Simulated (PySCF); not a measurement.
Gas-phase reaction: 3 NH3 + 5 NH + i-Si4H10 → 4 SiH2(NH2)2

Energies from PySCF, thermal terms from the rigid-rotor harmonic-oscillator model, ideal gas at 1 bar. † marks an energy on the PBE0/def2-TZVP geometry and frequencies; other levels use their own. MP2 freezes the core. Open shells (unrestricted): NH (multiplicity 3); the rest are closed-shell singlets. SiH2(NH2)2: computed as isolated molecules; such fragments, hydroxides, amides, oligomers or adducts are transient or little studied in the gas. MP2 isn't extrapolated to the basis-set limit.

MP2/def2-SVP† gives ΔH°(298 K) = -2285 kJ.

Problem. What do PBE/def2-TZVP†, M06-2X/def2-TZVP†, PBE/def2-SVP give?

Solution. PBE/def2-TZVP†: -2369 kJ; M06-2X/def2-TZVP†: -2449 kJ; PBE/def2-SVP: -2347 kJ. For scale, ΔH°(298 K) is -2285 kJ at this level, -2413 kJ at ωB97M-V/def2-TZVP†, and runs from -2846 to -1430 kJ over the 17 levels computed.
